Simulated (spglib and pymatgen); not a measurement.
Film: Y2Ni2Sn, Immm (No. 71), a = 4.2715 Å, b = 5.5957 Å, c = 8.2928 Å, α = β = γ = 90.00°.

Substrate: MgO, Fm-3m (No. 225), a = b = c = 4.1940 Å, α = β = γ = 90.00°; face (110).

**Question.** Find a small coincidence cell for low-index faces of Y2Ni2Sn on MgO (110), and its misfit.

**Answer.** One answer among several that fit: lattice matching after Zur and McGill, cells up to 250 Å², about 3 % in length and 1 % in angle, strain as put on the film; geometry alone, chemistry at the interface ignored.

| film face | film meshes | substrate meshes | area (Å²) | side 1 (Å) | side 2 (Å) | angle (°) | strain 1 (%) | strain 2 (%) |
|---|---|---|---|---|---|---|---|---|
| (100) | none | – | – | – | – | – | – | – |
| (010) | 4 | 11 | 136.8 | 4.19 | 32.62 | 90.0 | -1.8 | -1.7 |
| (001) | 6 | 11 | 136.8 | 4.19 | 32.62 | 90.0 | -1.8 | -2.8 |
| (110) | 5 | 12 | 149.3 | 8.39 | 18.28 | 76.7 | +1.1 | +1.1 |

MgO: The structure is the DFT-relaxed one (GGA, GGA+U or r2SCAN) of Materials Project entry mp-1265.

Coordinates from mp-1068331 of the Materials Project (computed, not measured). By spglib and pymatgen, symprec 0.01 Å.
